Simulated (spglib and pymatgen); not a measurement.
## Eu(YSe$_{2}$)$_{2}$: a form to analyse

Space group Pnma (No. 62); a = 12.490 Å, b = 4.124 Å, c = 14.899 Å, α = β = γ = 90.00°

```csv
atom,site,symmetry,x,y,z
Y,4c,.m.,0.4342,0.2500,0.3889
Y,4c,.m.,0.0823,0.7500,0.4017
Eu,4c,.m.,0.2577,0.2500,0.1639
Se,4c,.m.,0.2073,0.2500,0.8229
Se,4c,.m.,0.1326,0.2500,0.5301
Se,4c,.m.,0.0242,0.2500,0.2847
Se,4c,.m.,0.0898,0.7500,0.0786
```

Problem. Compute the powder pattern for Cu Kα radiation (λ = 1.54184 Å).

Solution. Simulated powder pattern, Cu Kα, λ = 1.54184 Å (kinematic, ideal powder, no thermal factors, no anomalous dispersion; the 30 strongest lines at most, above 1 %, up to 2θ = 90°):

```json
[
 {"2θ (°)": "18.54", "I/Imax (%)": "14", "hkl": "(202)"},
 {"2θ (°)": "22.37", "I/Imax (%)": "10", "hkl": "(011)"},
 {"2θ (°)": "23.89", "I/Imax (%)": "19", "hkl": "(004)"},
 {"2θ (°)": "24.49", "I/Imax (%)": "38", "hkl": "(302)"},
 {"2θ (°)": "27.96", "I/Imax (%)": "11", "hkl": "(303)"},
 {"2θ (°)": "28.12", "I/Imax (%)": "22", "hkl": "(013)"},
 {"2θ (°)": "29.04", "I/Imax (%)": "100", "hkl": "(113)"},
 {"2θ (°)": "29.22", "I/Imax (%)": "16", "hkl": "(401)"},
 {"2θ (°)": "30.85", "I/Imax (%)": "12", "hkl": "(105)"},
 {"2θ (°)": "31.05", "I/Imax (%)": "42", "hkl": "(402)"},
 {"2θ (°)": "31.11", "I/Imax (%)": "55", "hkl": "(311)"},
 {"2θ (°)": "31.63", "I/Imax (%)": "12", "hkl": "(213)"},
 {"2θ (°)": "33.19", "I/Imax (%)": "19", "hkl": "(114)"},
 {"2θ (°)": "35.51", "I/Imax (%)": "40", "hkl": "(214)"},
 {"2θ (°)": "35.57", "I/Imax (%)": "31", "hkl": "(313)"},
 {"2θ (°)": "36.08", "I/Imax (%)": "23", "hkl": "(410)"},
 {"2θ (°)": "36.60", "I/Imax (%)": "35", "hkl": "(411)"},
 {"2θ (°)": "37.23", "I/Imax (%)": "14", "hkl": "(015)"},
 {"2θ (°)": "39.04", "I/Imax (%)": "36", "hkl": "(206)"},
 {"2θ (°)": "43.14", "I/Imax (%)": "12", "hkl": "(116)"},
 {"2θ (°)": "43.47", "I/Imax (%)": "11", "hkl": "(600)"},
 {"2θ (°)": "43.74", "I/Imax (%)": "16", "hkl": "(414)"},
 {"2θ (°)": "43.91", "I/Imax (%)": "48", "hkl": "(020)"},
 {"2θ (°)": "44.09", "I/Imax (%)": "15", "hkl": "(512)"},
 {"2θ (°)": "45.02", "I/Imax (%)": "20", "hkl": "(216)"},
 {"2θ (°)": "50.21", "I/Imax (%)": "13", "hkl": "(604)"},
 {"2θ (°)": "50.91", "I/Imax (%)": "11", "hkl": "(322)"},
 {"2θ (°)": "54.75", "I/Imax (%)": "17", "hkl": "(422)"},
 {"2θ (°)": "60.18", "I/Imax (%)": "20", "hkl": "(226)"},
 {"2θ (°)": "68.87", "I/Imax (%)": "10", "hkl": "(624)"}
]
```

The structure is the DFT-relaxed one (GGA, GGA+U or r2SCAN) of Materials Project entry mp-1193787. Worked out with spglib and pymatgen to 0.01 Å.
